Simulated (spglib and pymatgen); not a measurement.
GdTe2: tetragonal, a = 4.4615 Å, b = 4.4615 Å, c = 8.9743 Å, α = 90.00°, β = 90.00°, γ = 90.00°.

**Question.** Compute d for (0 2 -1) and (1 -2 3) and their interplanar angle.

**Answer.** d(0 2 -1) = 2.165 Å, d(1 -2 3) = 1.660 Å, angle between normals 148.9°; both lie in the zone [4 -1 -2].

**Question.** Compute d for (1 -2 3) and (-1 -1 2) and their interplanar angle.

**Answer.** d(1 -2 3) = 1.660 Å, d(-1 -1 2) = 2.581 Å, angle between normals 57.7°; both lie in the zone [-1 -5 -3].

**Question.** Give the spacings of the planes (021) and (1 1 -2) and the angle between them.

**Answer.** d(021) = 2.165 Å, d(1 1 -2) = 2.581 Å, angle between normals 65.0°; both lie in the zone [-5 1 -2].

The structure is the DFT-relaxed one (GGA, GGA+U or r2SCAN) of Materials Project entry mp-1076964. By spglib and pymatgen, symprec 0.01 Å.
